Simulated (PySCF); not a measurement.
Gas-phase reaction: WOCl4 + 3 Cl = WCl6 + ClO

Computed with PySCF and rigid-rotor harmonic-oscillator thermochemistry at 1 bar. † marks an energy on the PBE0/def2-TZVP geometry and frequencies. Open shells (unrestricted): Cl (multiplicity 2), ClO (multiplicity 2); the rest are closed-shell singlets. Spin-orbit splitting is ignored; it lowers the true energy and changes the entropy of Cl, ClO. W: scalar-relativistic def2 core potential, no spin-orbit coupling.

M06-2X/def2-TZVP† gives ΔH°(298 K) = -140 kJ.

Problem. What do PBE0/def2-SVP†, PBE0/def2-QZVP†, ωB97X-V/def2-TZVP† give?

Solution. PBE0/def2-SVP†: -155 kJ; PBE0/def2-QZVP†: -182 kJ; ωB97X-V/def2-TZVP†: -148 kJ. For scale, ΔH°(298 K) is -140 kJ at this level, -164 kJ at ωB97M-V/def2-TZVP†, and runs from -362 to -140 kJ over the 13 levels computed.
